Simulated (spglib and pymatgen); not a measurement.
# Ba2PrRuO6: a form to analyse

The cell below is in an arbitrary setting: basis, origin, orientation and order of atoms are not standard.

```
Ba2PrRuO6
1.0
    2.96354     0.63987     8.11638
   -4.99497     5.07592    -7.81691
   -5.32963    -2.00442     2.10404
Ba O Pr Ru
4 12 2 2
Direct
  0.53140   0.72197   0.22416
  0.02994   0.22073   0.72416
  0.02994   0.72073   0.23280
  0.53140   0.22197   0.73280
  0.51264   0.96002   0.03181
  0.57809   0.52486   0.46688
  0.56419   0.23474   0.22719
  0.99715   0.20796   0.22977
  0.98325   0.41784   0.96688
  0.99715   0.70796   0.72719
  0.57809   0.02486   0.49008
  0.04870   0.98268   0.53181
  0.51264   0.46002   0.92515
  0.98325   0.91784   0.99008
  0.04870   0.48268   0.42515
  0.56419   0.73474   0.72977
  0.28067   0.72135   0.72848
  0.28067   0.22135   0.22848
  0.78067   0.72135   0.72848
  0.78067   0.22135   0.22848
```

Task: Reduce this cell to its standard setting and name the space group.

Result: Monoclinic, point group 2/m, Pearson symbol mP20; the primitive cell holds 20 atoms. Sites, in one of the equivalent choices of origin:

Space group P2₁/c (No. 14); a = 6.073 Å, b = 6.070 Å, c = 10.574 Å, α = 90.00°, β = 124.98°, γ = 90.00°

| atom | site | symmetry | x | y | z |
|---|---|---|---|---|---|
| Ba | 4e | 1 | 0.7493 | 0.0043 | 0.2499 |
| Pr | 2a | -1 | 0.0000 | 0.0000 | 0.0000 |
| Ru | 2d | -1 | 0.5000 | 0.0000 | 0.5000 |
| O | 4e | 1 | 0.2974 | 0.2616 | 0.4939 |
| O | 4e | 1 | 0.7680 | 0.3033 | 0.0067 |
| O | 4e | 1 | 0.7165 | 0.4987 | 0.2299 |

Coordinates from mp-984806 of the Materials Project (computed, not measured). Analysis: spglib and pymatgen, 0.01 Å.
